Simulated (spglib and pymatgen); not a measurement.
CePPd: a form to analyse

A powder of CePPd is hexagonal.

Simulated powder pattern, Cu Kα, λ = 1.54184 Å (kinematic, ideal powder, no thermal factors, no anomalous dispersion; the 18 strongest lines at most, above 1 %, up to 2θ = 90°):

| 2θ (°) | I/Imax (%) |
|---|---|
| 24.24 | 11 |
| 26.78 | 19 |
| 33.33 | 100 |
| 42.25 | 5.7 |
| 42.66 | 44 |
| 45.97 | 12 |
| 49.67 | 1.7 |
| 51.09 | 3.2 |
| 52.64 | 2.9 |
| 55.18 | 23 |
| 61.60 | 1.7 |
| 64.51 | 25 |
| 68.68 | 2.5 |
| 72.16 | 20 |
| 76.96 | 8.5 |
| 77.82 | 1.7 |
| 78.10 | 7.3 |
| 85.55 | 1.6 |

Assign Miller indices and find the cell.

Centring P, a = 4.2389 Å, b = 4.2389 Å, c = 7.8967 Å, α = 90.00°, β = 90.00°, γ = 120.00°. Lines: 24.24° (1 0 -1 0), 26.78° (1 0 -1 1), 33.33° (1 0 -1 2), 42.25° (1 0 -1 3), 42.66° (1 1 -2 0), 45.97° (0004), 49.67° (2 0 -2 0), 51.09° (2 0 -2 1), 52.64° (1 0 -1 4), 55.18° (2 0 -2 2), 61.60° (2 0 -2 3), 64.51° (1 1 -2 4), 68.68° (2 1 -3 1), 72.16° (2 1 -3 2), 76.96° (1 0 -1 6), 77.82° (2 1 -3 3), 78.10° (3 0 -3 0), 85.55° (2 1 -3 4). The structure behind the pattern has space group P6₃/mmc (No. 194); the lines alone need not fix it.

Structure: Materials Project mp-7003, relaxed with DFT. Worked out with spglib and pymatgen to 0.01 Å.
